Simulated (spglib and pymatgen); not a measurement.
# Sr$_{2}$LiGe$_{3}$: a form to analyse

This cell was written in a non-standard basis with a shifted origin.

```xyz
24
Lattice="11.1824 -11.9132 4.6361 -11.1824 11.9132 0.0000 0.0000 -11.9132 -4.6361" Properties=species:S:1:pos:R:3 pbc="T T T"
Ge     3.4679    -4.3777     2.2232
Ge     0.3390   -10.3343    -0.0949
Ge    -0.5307    -2.6767     2.2232
Ge     1.8564    -8.2011    -0.0949
Ge     1.9505    -2.2446     2.2232
Ge    -3.6406     0.4526    -0.0949
Ge    -6.8447     3.2799    -0.0949
Ge    -5.2521    -3.3708    -2.4129
Ge    -1.2535    -5.0719    -2.4129
Ge     5.0605   -11.0285    -0.0949
Ge    -3.7348    -5.5040    -2.4129
Ge     9.0591   -21.2406    -0.0949
Li   -10.5176    10.6021    -0.0949
Li     6.2560   -12.3941     2.2232
Li     3.1421    -7.2676     2.2232
Li    -2.4490    -6.4375    -0.0949
Sr     4.1426   -13.9892    -0.0949
Sr    -1.4486     0.2840     2.2232
Sr    -2.8893    -3.0057    -0.0949
Sr     5.2555    -5.6726     4.5412
Sr     1.1050    -4.7429    -0.0949
Sr    -0.3357    -8.0326    -2.4129
Sr    -8.4805     1.2137    -2.4129
Sr     6.6962    -8.9623     2.2232
```

**Question.** What is the symmetry of this crystal? Give space group, standard cell and sites.

**Answer.** Orthorhombic, point group mmm, Pearson symbol oP24; the primitive cell holds 24 atoms. Sites, in one of the equivalent choices of origin:

Space group Pnnm (No. 58); a = 11.1824 Å, b = 11.9132 Å, c = 4.6361 Å, α = β = γ = 90.00°

```tsv
atom	site	symmetry	x	y	z
Li	4g	..m	0.1392	0.2152	0.5000
Sr	4g	..m	0.0498	0.6510	0.0000
Sr	4g	..m	0.3214	0.4271	0.0000
Ge	4g	..m	0.0323	0.1005	0.0000
Ge	4g	..m	0.2542	0.1368	0.0000
Ge	4g	..m	0.6101	0.0423	0.0000
```

Structure: Materials Project mp-1191694, relaxed with DFT. By spglib and pymatgen, symprec 0.01 Å.
